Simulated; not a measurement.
Dissociation curve of HCl, singlet.

Levels: RHF/def2-SVP; RMP2 = MP2 on RHF/def2-SVP, frozen core; UHF/def2-SVP; UMP2 = MP2 on UHF/def2-SVP, frozen core; UCCSD = unnamed code with CCSD on UHF/def2-SVP, frozen core; UCCSD(T) = CCSD(T) on UHF/def2-SVP, frozen core; CASSCF(8,5)/def2-SVP; MRCISD+Q = FIC MRCISD+Q on CASSCF(8,5)/def2-SVP, frozen core; NEVPT2 = SC NEVPT2 on CASSCF(8,5)/def2-SVP, frozen core; NEVPT4(SD) = unnamed code with FIC NEVPT4(SD) on CASSCF(8,5)/def2-SVP, frozen core; RKS-PBE = unnamed code with restricted PBE/def2-SVP; UKS-PBE = unrestricted PBE/def2-SVP; RKS-PBE0 = restricted PBE0/def2-SVP run with an electronic-structure code; UKS-PBE0 = unrestricted PBE0/def2-SVP; FCI = full CI/def2-SVP, frozen core.

All curves are set to zero at 1.28 Å and compared with full CI in the same basis at 1.28, 1.33, 1.36, 1.40, 1.50, 1.58, 1.75, 1.93, 2.13, 2.32, 2.62, 2.81, 3.08, 3.50, 3.81, 4.50, 5.15 Å.

Order the methods by the spread of their error (largest minus smallest) over these points.

NEVPT4(SD) has the smallest spread and RHF the largest. In order (kJ/mol): NEVPT4(SD) 0.76, MRCISD+Q 1.20, NEVPT2 1.50, UCCSD(T) 14.81, UCCSD 24.88, UKS-PBE0 25.84, UKS-PBE 38.89, CASSCF(8,5) 41.92, UMP2 71.30, UHF 126.00, RKS-PBE 184.28, RMP2 188.00, RKS-PBE0 266.80, RHF 483.57.

Errors against full CI at some of the points (kJ/mol):

```
method       1.58 Å  1.93 Å  2.62 Å  3.08 Å  5.15 Å
-----------  ------  ------  ------  ------  ------
NEVPT4(SD)      0.0     0.0    -0.4    -0.6    -0.7
MRCISD+Q        0.0    -0.1    -0.8    -1.1    -1.2
NEVPT2         -1.0    -1.4    -0.1     0.1     0.0
UCCSD(T)        0.4     4.0    14.4     4.9    -0.4
UCCSD           2.0    11.2    14.3     1.9    -3.6
UKS-PBE0       -2.3    10.3    18.3    15.8    16.3
UKS-PBE       -13.5   -15.1     9.4    13.4    21.9
CASSCF(8,5)   -12.5   -25.6   -38.8   -41.0   -41.9
UMP2            8.0    67.8    18.8     2.3    -3.5
UHF            14.2    17.4   -72.0   -91.4   -98.2
RKS-PBE       -13.5   -15.1    42.1    92.0   167.3
RMP2            8.0    28.5    99.8   133.2   -54.8
RKS-PBE0       -2.3    10.3    93.4   157.7   264.3
RHF            14.2    50.3   184.9   283.9   483.6
```

The restricted form behind RHF, RMP2, RKS-PBE, RKS-PBE0 keeps the bonding electrons paired and can't separate into open-shell fragments. The T1 diagnostic of CCSD on the restricted reference of RMP2 exceeds 0.045 at 2.81 to 5.15 Å. The unrestricted determinant behind UHF, UMP2, UCCSD, UCCSD(T) is spin-contaminated at 1.75 to 5.15 Å (<S²> up to 1.0, against 0.00 for a pure singlet). The unrestricted determinant behind UKS-PBE is spin-contaminated at 2.32 to 5.15 Å (<S²> up to 1.0, against 0.00 for a pure singlet). The unrestricted determinant behind UKS-PBE0 is spin-contaminated at 2.13 to 5.15 Å (<S²> up to 1.0, against 0.00 for a pure singlet).
